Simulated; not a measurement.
# Functionals side by side, with their cost (level): KRb₂BiF₆ (P1, 10 atoms in the cell)

Cell: a = 6.8090 Å, b = 6.8090 Å, c = 6.8090 Å, α = 60.00°, β = 60.00°, γ = 60.00°.

Program: an electronic-structure code, default PAW files made with PBE; each row names its functional.

Base settings: basis.ecutwfc = 420 eV; kpoints.mp_grid.grid = 2 2 2; hamiltonian.xc = hse06; hamiltonian.pseudopotentials = {kind: paw} (the program's default PAW files); scf.occupations.method = gaussian; scf.occupations.width = 0.01 eV.

Differences are taken from HSE06, a reference of convenience: it is no measurement, and no ranking of the functionals follows.

Core times come from one kind of shared machine and are given to one figure; runs under 30 s give none.

The starting cell comes from a database of computed structures (which also holds hypothetical and non-ambient phases and stackings), without a prior relaxation at this level. Its atoms were displaced at random from the sites of space group no. 225. Spin-orbit coupling is off. In the base run, forces exceed 1 eV/Å. The program's pressure includes its estimate of the finite-basis (Pulay) stress.

```
level   gap on the mesh less reference (eV)  pressure less reference (GPa)  largest difference in the force on any atom (eV/Å)  core time / reference (rough)
------  -----------------------------------  -----------------------------  --------------------------------------------------  -----------------------------
PBEsol                               -1.456                          -0.52                                               0.129                              –
PBE0                                  0.751                          -0.01                                               0.003                              1
HSE06                                 0.000                           0.00                                               0.000                              1
```

PBEsol ran in under 30 s, against roughly 100 s for HSE06.

Keys are those of the program.
